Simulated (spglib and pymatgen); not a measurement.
BaV2Cu3H2O10 structure problem

```cif
data_H4Ba2Cu6O20V4
_chemical_formula_sum 'Ba2 V4 Cu6 H4 O20'
_space_group_name_H-M_alt 'C2/m'
_space_group_IT_number 12
_space_group_name_Hall '-C 2y'
_cell_length_a 10.31989
_cell_length_b 5.98830
_cell_length_c 7.84576
_cell_angle_alpha 90.000
_cell_angle_beta 118.111
_cell_angle_gamma 90.000
loop_
_atom_site_label
_atom_site_type_symbol
_atom_site_symmetry_multiplicity
_atom_site_Wyckoff_symbol
_atom_site_fract_x
_atom_site_fract_y
_atom_site_fract_z
_atom_site_occupancy
Ba1 Ba 2 c 0.50000 0.50000 0.50000 1
V1 V 4 i 0.08560 0.50000 0.26960 1
Cu1 Cu 2 a 0.00000 0.00000 0.00000 1
Cu2 Cu 4 e 0.25000 0.25000 0.00000 1
H1 H 4 i 0.26130 0.00000 0.27350 1
O1 O 4 i 0.20890 0.00000 0.12400 1
O2 O 8 j 0.47600 0.24280 0.18400 1
O3 O 4 i 0.22120 0.50000 0.20210 1
O4 O 4 i 0.33160 0.00000 0.48420 1
```

**Question.** List the strongest reflections for Cu Kα radiation (λ = 1.54184 Å).

**Answer.** Simulated powder pattern, Cu Kα, λ = 1.54184 Å (kinematic, ideal powder, no thermal factors, no anomalous dispersion; the 30 strongest lines at most, above 1 %, up to 2θ = 90°):

| 2θ (°) | I/Imax (%) | hkl |
|---|---|---|
| 12.79 | 29 | (001) |
| 17.57 | 16 | (-2 0 1) |
| 17.73 | 27 | (110) |
| 19.01 | 19 | (-1 1 1) |
| 19.50 | 11 | (200) |
| 25.75 | 25 | (002) |
| 27.28 | 100 | (-1 1 2) |
| 28.09 | 42 | (201) |
| 29.84 | 18 | (020) |
| 29.97 | 36 | (-3 1 1) |
| 32.31 | 40 | (-3 1 2) |
| 32.59 | 41 | (021) |
| 33.10 | 36 | (310) |
| 34.32 | 22 | (-2 0 3) |
| 34.84 | 15 | (-2 2 1) |
| 35.15 | 38 | (112) |
| 35.57 | 14 | (-4 0 2) |
| 35.90 | 33 | (220) |
| 38.57 | 60 | (-2 2 2) |
| 39.60 | 28 | (400) |
| 48.86 | 14 | (-4 0 4) |
| 50.24 | 21 | (222) |
| 51.11 | 15 | (-4 2 3) |
| 51.42 | 15 | (-1 3 2) |
| 52.54 | 13 | (510) |
| 52.92 | 16 | (004) |
| 56.28 | 24 | (-2 2 4) |
| 58.07 | 11 | (402) |
| 61.99 | 17 | (040) |
| 62.29 | 33 | (-6 2 2) |

Structure: Materials Project mp-697492, relaxed with DFT. Worked out with spglib and pymatgen to 0.01 Å.
